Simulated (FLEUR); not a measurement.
Input and output of a self-consistent single point for AlB2 (P6/mmm, 3 atoms in the cell) (FLEUR).

Level of theory: FLEUR with PBE, all-electron FLAPW (FLEUR), scalar-relativistic valence.

The change in words: lattice scaled by 0.98. Reference geometry:
```xyz
3
Lattice="1.5160 -2.6258 0.0000 1.5160 2.6258 0.0000 0.0000 0.0000 3.2838" Properties=species:S:1:pos:R:3 pbc="T T T"
Al     0.0000     0.0000     0.0000
B      1.5160     0.8753     1.6419
B      1.5160    -0.8753     1.6419
```

Reference input (self-consistent single point, DFT, PBE, all-electron FLAPW (FLEUR), scalar-relativistic valence): Kmax = 3.9 1/bohr; GmaxXC = 13.7 1/bohr; xcFunctional = pbe; jspins = 1; l_soc = F; mode = gauss; fermiSmearingEnergy = 0.00499791 Htr; mesh (inpgen div1-3) = 16 16 13; inpgen gamma flag = true; Gmax = 13.7 1/bohr; numbands = 0; maxIterBroyd = 15. This run's input differs from it in these lines:

```diff
@@ -5,4 +5,4 @@
 0.5000000000 0.8660254038 0.0000000000
-0.0000000000 0.0000000000 1.0830562259
-5.7295999232
+0.0000000000 0.0000000000 1.0830562398
+5.6150077825
 1.0 1.0 1.0
@@ -44,5 +44,5 @@
          <bravaisMatrix>
-            <row-1>    2.8647999616000002    -4.9619790871017297     0.0000000000000000</row-1>
-            <row-2>    2.8647999616000002     4.9619790871017297     0.0000000000000000</row-2>
-            <row-3>    0.0000000000000000     0.0000000000000000     6.2054788687379228</row-3>
+            <row-1>    2.8075038912500001    -4.8627393821797051     0.0000000000000000</row-1>
+            <row-2>    2.8075038912500001     4.8627393821797051     0.0000000000000000</row-2>
+            <row-3>    0.0000000000000000     0.0000000000000000     6.0813692153621872</row-3>
          </bravaisMatrix>
```

Output, abridged:

```
 Iteration:     1   Distance:      18.23126304 me/bohr^3
 Iteration:     2   Distance:      16.69347129 me/bohr^3
 Iteration:     3   Distance:       5.73892763 me/bohr^3
 Iteration:     4   Distance:       3.71517045 me/bohr^3
 Iteration:     5   Distance:       0.74735948 me/bohr^3
   [... 4 lines left out ...]
 Iteration:    10   Distance:       0.00017045 me/bohr^3
 Iteration:    11   Distance:       0.00016193 me/bohr^3
 Iteration:    12   Distance:       0.00002999 me/bohr^3
 Iteration:    13   Distance:       0.00000162 me/bohr^3
 Run finished successfully
 Stop message:
   Structural relaxation: Done

[file out, last iteration]
             iter=     14
[...]
          total density-effective poten   -4.4352755605E+02
          total charge density-energy d   -2.6919174407E+01
 Updated energy parameters for spin:           1
[...]
 fermi energy and band-weighting factors:

[...]
FERMIE:
          first approx. to ef    (T=0)  :   0.450202 htr   (energy of the highest occ. eigenvalue)
          number of occ. states  (T=0)  :        938
          first approx. to seigv (T=0)  :   1.669468 htr
          sum of weights of occ. states :   4.503305
          sum of semicore charge        :   0.000000 e
          fermi energy=   0.44947 har   work function= -12.23072 ev
          number of valence electrons=   9.00000
     band-weighting factor for spin=    1
   [... lines left out ...]
          total moment                 =     0.00000
 Direct bandgap for spin            1 :    3.3145441647843166E-002  Htr
 ---->    free energy=                      -292.5228194532 htr
   [... lines left out ...]
      extrapolation for T->0
 ---->    total electron energy=            -292.5228194532 htr
 ***** TOTAL FORCES ON ATOMS *****
 TOTAL FORCE FOR ATOM TYPE=  1  X=  0.000   Y=  0.000   Z=  0.000
                       FX_TOT= 0.000000 FY_TOT= 0.000000 FZ_TOT= 0.000000
 TOTAL FORCE FOR ATOM TYPE=  2  X=  0.000   Y= -3.242   Z=  3.041
                       FX_TOT= 0.000000 FY_TOT= 0.000000 FZ_TOT= 0.000000
 Structural relaxation: Done
```

The run converged in 13 iterations. FLEUR gives forces in its relaxation mode, with a further iteration, so its stop message speaks of a relaxation. Against the reference run the total energy rises by 9.5 meV/atom.

The starting cell has typed, rounded lattice constants, without a prior relaxation at this level. Its lattice was rescaled by a random factor within 2.5 % of one. For this run, on top of that: lattice scaled by 0.98. Values depend on the basis (sphere radii, cutoffs, local orbitals), which need not be converged. The log's line on a gap gives a spacing of levels on this mesh, which the program prints for metals too.

Cost on one core of a shared machine: roughly 90 s.
